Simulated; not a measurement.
Job for C3H10N2Si, SMILES C(/N=C/CN)[SiH3], PBE0/def2-SVPD. Geometry: B3LYP-D3(BJ)/def2-SVP. The structure was generated by enumeration; whether it is a known compound was not checked. Other conformers were not sampled.

Input for the program:
```yaml
crystal:
  periodic: [false, false, false]
  atoms:
    - {symbol: N, position_ang: [3.16977103, 0.79155147, -0.96058616]}
    - {symbol: C, position_ang: [2.23196762, 0.56450503, 0.13374937]}
    - {symbol: C, position_ang: [0.84151409, 0.36866875, -0.40414641]}
    - {symbol: N, position_ang: [0.09117003, -0.57936271, -0.01991849]}
    - {symbol: C, position_ang: [-1.25306294, -0.66824025, -0.53639324]}
    - {symbol: Si, position_ang: [-2.49761852, -0.29385327, 0.85661498]}
    - {symbol: H, position_ang: [3.32781621, -0.07607800, -1.47387087]}
    - {symbol: H, position_ang: [4.07706061, 1.08413725, -0.60049855]}
    - {symbol: H, position_ang: [2.45978579, -0.28806360, 0.80419270]}
    - {symbol: H, position_ang: [2.22128366, 1.47428812, 0.76298279]}
    - {symbol: H, position_ang: [0.52650554, 1.10747335, -1.17247322]}
    - {symbol: H, position_ang: [-1.44974322, 0.00753334, -1.39706958]}
    - {symbol: H, position_ang: [-1.45042724, -1.70238371, -0.87076656]}
    - {symbol: H, position_ang: [-3.88728551, -0.40613369, 0.31980874]}
    - {symbol: H, position_ang: [-2.32807705, -1.25553870, 1.98137802]}
    - {symbol: H, position_ang: [-2.27935935, 1.09378896, 1.35798122]}
basis:
  gaussian:
    orbitals: def2-SVPD
hamiltonian:
  xc: {name: PBE0}
```

Program output:

```
WARN dft: RAYON_NUM_THREADS=2 ignored (pool sized by the plan → 2); use --threads N
Functional definition: PBE0
integrals: 0.15 GiB planned
1742 factors; their error is unknown
mean field: 1.37 GiB planned
mean field evaluation 1: about -14106.3055 eV, gradient 5.6e1 eV
mean field evaluation 2: about -14101.3044 eV, gradient 7.2e1 eV
mean field evaluation 4: about -14113.4217 eV, gradient 5.5e0 eV
mean field evaluation 8: about -14113.4838 eV, gradient 4.6e-2 eV
mean field evaluation 16: about -14113.5056 eV, gradient 6.7e-5 eV
mean field -14113.50555245 eV, -518.6617625747 hartree, gradient 6.7e-5 eV, S^2 0.000000; 0 other end points of the search recorded, 0 dependent functions left out
reference -14113.50559470 eV, -518.6617641276 hartree; 28, 28 occupied and 176, 176 virtual orbitals, 1742 factors
Total energy: -14113.50559470 eV, -518.6617641276 hartree
```

The calculation finished and met its thresholds.
